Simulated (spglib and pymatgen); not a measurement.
```yaml
crystal:
  lattice:
    - [2.49861, -4.19508, 0.00000]
    - [2.49861, 4.19508, 0.00000]
    - [0.00000, 0.00000, 3.98583]
  atoms:
    - { symbol: Gd, position: [0.50000, 0.50000, 0.00000] }
    - { symbol: Al, position: [0.00000, 0.00000, 0.50000] }
    - { symbol: Ni, position: [0.16832, 0.83168, 0.00000] }
    - { symbol: Ni, position: [0.83168, 0.16832, 0.00000] }
    - { symbol: Ni, position: [0.00000, 0.50000, 0.50000] }
    - { symbol: Ni, position: [0.50000, 0.00000, 0.50000] }
```

Question: Convert this structure to an XYZ file.

Answer: 
```xyz
6
Lattice="2.4986 -4.1951 0.0000 2.4986 4.1951 0.0000 0.0000 0.0000 3.9858" Properties=species:S:1:pos:R:3 pbc="T T T"
Gd     2.4986     0.0000     0.0000
Al     0.0000     0.0000     1.9929
Ni     2.4986     2.7828     0.0000
Ni     2.4986    -2.7828     0.0000
Ni     1.2493     2.0975     1.9929
Ni     1.2493    -2.0975     1.9929
```

Coordinates from mp-1224779 of the Materials Project (computed, not measured). Worked out with spglib and pymatgen to 0.01 Å.
